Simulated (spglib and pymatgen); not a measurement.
Simulated powder pattern, Cu Kα, λ = 1.54184 Å (kinematic, ideal powder, no thermal factors, no anomalous dispersion; the 14 strongest lines at most, above 1 %, up to 2θ = 90°):

```tsv
2θ (°)	I/Imax (%)
32.59	100
40.20	12
46.76	38
58.16	38
68.28	22
77.73	16
82.31	3.3
86.85	7.2
```

Q: To which candidate does the pattern belong?
A) Sr4Ti3O10, I4/mmm (No. 139), a = b = 3.9107 Å, c = 28.1832 Å, α = β = γ = 90.00°
B) SrBiO3, P2₁/c (No. 14), a = 5.9550 Å, b = 6.1441 Å, c = 10.3799 Å, α = γ = 90.00°, β = 124.97°
C) Sr3(CoO3)2, R-3c, hexagonal axes (No. 167), a = b = 9.6009 Å, c = 10.7068 Å, α = β = 90.00°, γ = 120.00°
D) SrCoO3, Pm-3m (No. 221), a = b = c = 3.8851 Å, α = β = γ = 90.00°

A: D, SrCoO3, Pm-3m (No. 221), a = b = c = 3.8851 Å, α = β = γ = 90.00°

Other candidates: Sr4Ti3O10, DFT-relaxed, Materials Project mp-31213; Sr3(CoO3)2, DFT-relaxed, Materials Project mp-1192011; SrBiO3, DFT-relaxed, Materials Project mp-29164.

Structure: Materials Project mp-505766, relaxed with DFT. (spglib and pymatgen; tolerance 0.01 Å.)
